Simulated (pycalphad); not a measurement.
An equivalent pycalphad script:

```python
from pycalphad import Database, equilibrium, calculate, variables as v
import numpy as np
db = Database('COST507.tdb')
comps = ['ZN', 'AL', 'VA']
phases = ['FCC_A1', 'HCP_ZN', 'LIQUID']
eq = equilibrium(db, comps, phases, {v.X('AL'): 0.005, v.T: np.arange(850, 299, -10), v.P: 101325, v.N: 1}, output=['HM', 'SM'])
```

Computed with pycalphad from the COST 507 light-alloy database (1999), at 1 atm. The database dates from 1999; later assessments differ in places, in temperatures and in the compounds included. Phase fractions are per mole of atoms. Diffusion is slow at the low end, where real alloys seldom reach equilibrium.

Results at three of the temperatures:

```
T = 850.00 K, P = 101325 Pa, N = 1 mol of atoms
G = -46283 J/mol, H = 23121 J/mol, S = 81.65 J/(mol K)  (SER reference)
chemical potentials (J/mol): Zn -46204, Al -61944
phase             fraction      x(Zn)      x(Al)
LIQUID              1.0000     0.9950     0.0050
```

```
T = 450.00 K, P = 101325 Pa, N = 1 mol of atoms
G = -19582 J/mol, H = 4071 J/mol, S = 52.56 J/(mol K)  (SER reference)
chemical potentials (J/mol): Zn -19612, Al -13718
phase             fraction      x(Zn)      x(Al)
HCP_ZN              0.9996     0.9954     0.0046
FCC_A1              0.0004     0.0458     0.9542
```

```
T = 360.00 K, P = 101325 Pa, N = 1 mol of atoms
G = -15119 J/mol, H = 1608 J/mol, S = 46.47 J/(mol K)  (SER reference)
chemical potentials (J/mol): Zn -15143, Al -10379
phase             fraction      x(Zn)      x(Al)
HCP_ZN              0.9958     0.9991   0.000856
FCC_A1              0.0042     0.0152     0.9848
```

Changes of the phase set, refined by bisection:

```json
[
 {"T (°C)": "417.7", "phases above": "liquid", "phases below": "hcp (Zn) + liquid"},
 {"T (°C)": "413.6", "phases above": "hcp (Zn) + liquid", "phases below": "hcp (Zn)"},
 {"T (°C)": "182.4", "phases above": "hcp (Zn)", "phases below": "fcc + hcp (Zn)"}
]
```

FCC_A1 is fcc; HCP_ZN is hcp (Zn).
